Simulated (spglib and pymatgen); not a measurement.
Space group I4/mcm (No. 140); a = 7.898 Å, b = 7.898 Å, c = 13.515 Å, α = 90.00°, β = 90.00°, γ = 90.00°

| atom | site | symmetry | x | y | z |
|---|---|---|---|---|---|
| Ba | 4a | 422 | 0.0000 | 0.0000 | 0.2500 |
| Nd | 8h | m.2m | 0.1619 | 0.3381 | 0.0000 |
| Fe | 4b | -42m | 0.0000 | 0.5000 | 0.2500 |
| S | 16l | ..m | 0.3523 | 0.1477 | 0.1354 |
| S | 4c | 4/m.. | 0.0000 | 0.0000 | 0.0000 |

How many optical modes are there at Γ, of which symmetry, and which show in IR and Raman spectra?

Point group 4/mmm, 18 atoms in the primitive cell, 54 modes. Γ = 3A1g + 3A2g + 2B1g + 4B2g + 6Eg + 2A1u + 6A2u + 3B1u + B2u + 9Eu. Acoustic: A2u + Eu. IR active: 5A2u + 8Eu. Raman active: 3A1g + 2B1g + 4B2g + 6Eg. Silent: 3A2g + 2A1u + 3B1u + B2u. (Labels as in phonopy's character tables, standard setting.)

The structure is the DFT-relaxed one (GGA, GGA+U or r2SCAN) of Materials Project entry mp-16533. (spglib and pymatgen; tolerance 0.01 Å.)
